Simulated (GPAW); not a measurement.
# Magnetic state of Au/1 ML Fe on Au(111), fcc site, 2 substrate layers from several starts

Wanted: the moments of Au/1 ML Fe on Au(111), fcc site, 2 substrate layers and the energy of each order that was tried.

Method: revPBE; plane waves with GPAW's PAW setups, scalar-relativistic, in GPAW 26.7.0.

## 1. Set-up

The cell holds 4 atoms: 3 Au and 1 Fe. Cell: a = 2.878 Å, b = 2.878 Å, c = 20.604 Å, α = 90.0°, β = 90.0°, γ = 120.0°. pseudomorphic film on the substrate's lattice, hard-sphere layer spacings, unrelaxed, 14 A of vacuum. Vacuum lies along c.

## 2. Start 1: ferro +

The parallel start comes first: it fits the smallest cell, keeps the most symmetry and shows whether parallel moments form.

The input, order1.py:

```python
import json
import numpy as np
from ase import Atoms
from ase.parallel import paropen, parprint
from gpaw import GPAW

atoms = Atoms(['Au', 'Au', 'Fe', 'Au'],
    cell=[[2.877925, 0.0, 0.0],
         [-1.438962, 2.492356, 0.0],
         [0.0, 0.0, 20.603558]],
    scaled_positions=[[0.0, 0.0, 0.339747],
         [0.666667, 0.333333, 0.453796],
         [0.333333, 0.666667, 0.557025],
         [0.0, 0.0, 0.660253]],
    pbc=True,
    magmoms=[0.0, 0.0, 2.8, 0.0])
atoms.calc = GPAW(mode={'name': 'pw', 'ecut': 550},
    xc='revPBE',
    kpts={'size': (12, 12, 1), 'gamma': True},
    occupations={'name': 'marzari-vanderbilt', 'width': 0.1},
    convergence={'density': 0.0001, 'energy': 1e-05},
    maxiter=200,
    symmetry={'tolerance': 1e-4},
    txt='order1.txt')
e = atoms.get_potential_energy(force_consistent=True)
res = {'free_energy': e, 'energy_sigma0': atoms.get_potential_energy(), 'fermi_energy': atoms.calc.get_fermi_level()}
res['moments'] = atoms.get_magnetic_moments().tolist()
res['total'] = atoms.get_magnetic_moment()
parprint('site moments (muB):', np.round(res['moments'], 3))
parprint(f"total moment: {res['total']:.3f} muB")
parprint(f'free energy: {e:.6f} eV')
atoms.calc.write('order1.gpw')
with paropen('results.json', 'w') as f:
    json.dump(res, f)
```

Started as:

```sh
OMP_NUM_THREADS=1 mpirun -n 4 gpaw python order1.py > order1.log
```

Numbers of over 12 decimals in the logs are rounded to 6 here.

The program printed:

```text
site moments (muB): [-0.008  0.029  2.926  0.026]
total moment: 3.020 muB
free energy: -15.786645 eV

--- order1.txt ---
Input parameters:
  mode=PW(ecut=550),
  convergence={'density': 0.0001, 'energy': 1e-05},
  kpts=MonkhorstPack(size=(12, 12, 1), gamma=True),
  maxiter=200,
  occupations=Occupations(name='marzari-vanderbilt', width=0.1),
  symmetry=Symmetry(tolerance=0.0001),
  xc=XC(name='revPBE')

Diagonalizing LCAO Hamiltonian
Converting LCAO to pw mode

       Au

        Fe

           Au

       Au

Atoms  # Å, Bohr magnetons
|   | symbol |         x |        y |         z |    initial magnetic moments |
|---|--------|-----------|----------|-----------|-----------------------------|
| 0 |     Au |  0.000000 | 0.000000 |  6.999997 | ( 0.0000,  0.0000,  0.0000) |
| 1 |     Au |  1.438964 | 0.830785 |  9.349812 | ( 0.0000,  0.0000,  0.0000) |
| 2 |     Fe | -0.000001 | 1.661571 | 11.476697 | ( 0.0000,  0.0000,  2.8000) |
| 3 |     Au |  0.000000 | 0.000000 | 13.603561 | ( 0.0000,  0.0000,  0.0000) |

Unit cell  # Å
| periodic |         x |        y |         z |   lengths |     angles |
|----------|-----------|----------|-----------|-----------|------------|
|      yes |  2.877925 | 0.000000 |  0.000000 |  2.877925 |  90.000000 |
|      yes | -1.438962 | 2.492356 |  0.000000 |  2.877925 |  90.000000 |
|      yes |  0.000000 | 0.000000 | 20.603558 | 20.603558 | 119.999993 |

Number of symmetries: 6

BZ-sampling:
  Number of BZ points: 144
  Number of IBZ points: 19

  Monkhorst-Pack size: [12, 12, 1]
  Monkhorst-Pack shift: [0.041667, 0.041667, 0.0]

K-points  # in reciprocal-cell coordinates
|     |                                coordinates |     weight |
|-----|--------------------------------------------|------------|
|   0 | ( -0.00000000,  -0.00000000,   0.00000000) | 0.00694444 |
|   1 | (  0.08333333,  -0.00000000,   0.00000000) | 0.04166667 |
|   2 | (  0.16666667,  -0.08333333,   0.00000000) | 0.04166667 |
|   3 | (  0.16666667,  -0.00000000,   0.00000000) | 0.04166667 |
|   4 | (  0.25000000,  -0.08333333,   0.00000000) | 0.08333333 |
|   5 | (  0.25000000,  -0.00000000,   0.00000000) | 0.04166667 |
|   6 | (  0.33333333,  -0.16666667,   0.00000000) | 0.04166667 |
|   7 | (  0.33333333,  -0.08333333,   0.00000000) | 0.08333333 |
|   8 | (  0.33333333,  -0.00000000,   0.00000000) | 0.04166667 |
|   9 | (  0.33333333,   0.33333333,   0.00000000) | 0.01388889 |
| ... |                                            |            |
|  18 | (  0.50000000,   0.50000000,   0.00000000) | 0.02083333 |

Plane wave coefficients: 4399
Cutoff: 550.0 eV

Spin-components: 2 (collinear spins)
Bands:           31
Projectors:      24
Spin-degeneracy: 1
Datatype:        complex128

Parallelization:
  kpt:    4
  domain: 1
  band:   1

Density:
  Valence electrons: 41.0
  Components: 2
  Grid points: [ 16  16 112]
  Charge: 0.0  # |e|

Potential:
  Grid points: [ 16  16 112]

species:
  Au:
    name:    Gold
    Z:       79.0
    valence: 11
    core:    68
    charge:  0.0  # [|e|]
    compensation charges:
      type: gauss
      rc: 0.42  # [Å]
      lmax: 2
    cutoffs:
      filter: 2.33  # [Å]
      core: 2.81  # [Å]
    projectors
    | kind |    occ | energy [eV] | rcut [Å] |
    |------|--------|-------------|----------|
    |   6s |  1.000 |      -5.619 |    1.323 |
    |   6p |  0.000 |      -0.750 |    1.323 |
    |   5d | 10.000 |      -6.822 |    1.323 |
    |    s |        |      21.593 |    1.323 |
    |    p |        |      26.461 |    1.323 |
    |    d |        |      20.390 |    1.323 |

    Using partial waves for Au as LCAO basis

  Fe:
    name:    Iron
    Z:       26.0
    valence: 8
    core:    18
    charge:  0.0  # [|e|]
    compensation charges:
      type: gauss
      rc: 0.33  # [Å]
      lmax: 2
    cutoffs:
      filter: 2.06  # [Å]
      core: 2.67  # [Å]
    projectors
    | kind |    occ | energy [eV] | rcut [Å] |
    |------|--------|-------------|----------|
    |   4s |  2.000 |      -5.229 |    1.164 |
    |   4p |  0.000 |      -1.300 |    1.058 |
    |   3d |  6.000 |      -7.449 |    1.058 |
    |    s |        |      21.982 |    1.164 |
    |    p |        |      25.911 |    1.058 |
    |    d |        |      19.763 |    1.058 |

    Using partial waves for Fe as LCAO basis

Reference energy: -1584449.612824  # eV

eigensolver:
  PPCG
  Converge bands: occupied
  niter=2

density mixing:
  MSR1-Mixer
  Pratt-step length: 0.05
  Maximum mixing coefficient: 0.75
  Old densities: 10
  SVD Regularization: 0.005
  Good broyden scale: 1.0
  Trust region scale: 1.0
  Backstep threshold: 4.0
  History deletion threshold: 6.0
  Fourier metric: weight=20.0, sigma=0.015

occupation numbers:
  Marzari-Vanderbilt:
    width: 0.1000  # eV

poisson solver:
  ecut: 4400.0  # eV

xc functional:
  name: revPBE with 2 nearest neighbor stencil

convergence criteria:
- Maximum integral of absolute [dens]ity change: 0.0001 electrons / valence electron
- Maximum [total energy] change in last 3 cyles: 1e-05 eV / valence electron
- Maximum integral of absolute [eigenst]ate change: 4e-08 eV^2 / valence electron
maximum number of iterations: 200

SCF iterations
|iter     |      energy | eigst |  dens |  magmom |
|---------|-------------|-------|-------|---------|
|iter:   1|       0s |  -21.675907 | -0.03 |       |  +2.8019|
|iter:   2|       2s |  -20.180401 | -0.74 | -0.60 |  +2.7036|
|iter:   3|       4s |  -16.448679 | -1.50 | -0.85 |  +2.7398|
|iter:   4|       6s |  -16.190181 | -2.00 | -1.09 |  +2.7713|
|iter:   5|       8s |  -15.825685 | -2.07 | -1.18 |  +2.7988|
|iter:   6|      10s |  -15.765684 | -2.37 | -1.36 |  +2.8477|
|iter:   7|      12s |  -15.766342 | -2.89 | -1.59 |  +2.8893|
|iter:   8|      14s |  -15.789211 | -2.78 | -1.76 |  +2.9493|
|iter:   9|      16s |  -15.788242 | -3.02 | -1.94 |  +3.0294|
|iter:  10|      18s |  -15.786504 | -4.09 | -2.39 |  +3.0323|
|iter:  11|      20s |  -15.786711 | -4.78 | -2.63 |  +3.0216|
|iter:  12|      22s |  -15.786875c| -4.73 | -2.78 |  +3.0146|
|iter:  13|      24s |  -15.786649c| -5.22 | -3.00 |  +3.0179|
|iter:  14|      26s |  -15.786645c| -6.18 | -3.42 |  +3.0188|
|iter:  15|      28s |  -15.786645c| -6.72 | -3.78 |  +3.0199|
|iter:  16|      30s |  -15.786645c| -7.43c| -4.18c|  +3.0202|

Converged in 16 steps
Energy contributions relative to reference atoms: (reference = -1584449.612824)

Energy contributions:
  Kinetic:         -12.750652
  Coulomb:           9.351269
  Zero:              0.488934
  External:          0.000000
  Xc:              -12.877412
  Entropy:           0.001218
  Spinorbit:         0.000000
  ----------------------------
  Free energy:     -15.786645
  Extrapolated:    -15.786645

dipole moment: (-8.720106, -17.726676, 0.025259)  # |e|*Ang

Total magnetic moment: (0.000000, 0.000000, 3.020212)

Local magnetic moments
|        x |        y |         z |
|----------|----------|-----------|
| 0.000000 | 0.000000 | -0.008383 |  # Au   0
| 0.000000 | 0.000000 |  0.028554 |  # Au   1
| 0.000000 | 0.000000 |  2.925765 |  # Fe   2
| 0.000000 | 0.000000 |  0.025549 |  # Au   3

Fermi level: 1.722
Eigenvalues  # (at kpt = [-0.000, -0.000, 0.000])
| band index |      eig [eV] | occ [0-1] |      eig [eV] | occ [0-1] |
|------------|---------------|-----------|---------------|-----------|
|          0 |        -7.499 |     1.000 |        -7.465 |     1.000 |
|        ... |               |           |               |           |
|         14 |        -1.456 |     1.000 |        -1.346 |     1.000 |
|         15 |        -1.456 |     1.000 |        -1.346 |     1.000 |
|         16 |        -1.422 |     1.000 |        -0.711 |     1.000 |
|         17 |        -0.783 |     1.000 |        -0.711 |     1.000 |
|         18 |        -0.783 |     1.000 |         0.084 |     1.000 |
|         19 |        -0.719 |     1.000 |         1.416 |     1.001 |
|         20 |        -0.719 |     1.000 |         1.929 |     0.000 |
|         21 |        -0.101 |     1.000 |         1.929 |     0.000 |
|         22 |        -0.101 |     1.000 |         1.976 |     0.000 |
|         23 |         0.567 |     1.000 |         2.819 |     0.000 |
|         24 |         1.888 |     0.002 |         2.819 |     0.000 |
|         25 |         5.969 |     0.000 |         6.004 |     0.000 |
|         26 |         6.169 |     0.000 |         6.242 |     0.000 |
|         27 |         7.748 |     0.000 |         7.769 |     0.000 |
|         28 |         8.349 |     0.000 |         8.559 |     0.000 |
|         29 |        10.624 |     0.000 |        10.751 |     0.000 |
|         30 |        11.232 |     0.000 |        11.342 |     0.000 |

No gap
No difference between direct/indirect transitions
```

The job ended after 36 s (4 MPI ranks of Arm Neoverse V1, shared host; peak memory 0.97 GiB; 2.4 min of CPU time).

Spin moment in the augmentation sphere by atom:

| atom | spin moment in the augmentation sphere (μB) |
| --- | --- |
| Au1 | -0.01 |
| Au2 | 0.03 |
| Fe3 | 2.93 |
| Au4 | 0.03 |

Numbers from this step:

| Quantity | Value |
| --- | --- |
| magnetization | 3.020 μB |
| final state | ferromagnetic |

After 16 cycles the largest moment stands at 2.93 μB.

(Part 1 of 2 ends here.)

[Logs and program files are shortened in this print: banners, set-up blocks, solver, clock and traceback lines can be left out without a mark of their own.]

[Logs are printed without paths, hosts, clocks, repeated set-up lines and the standing remarks that a program may print on its own settings, such as how far it seeks lower states.]

[Hosts, paths, dates, database ids (printed as entryN), source tags and the programs' standing remarks are cut or masked in the printed files.]

[Where a cell is said to come from a database of computed structures, the database is the Materials Project.]
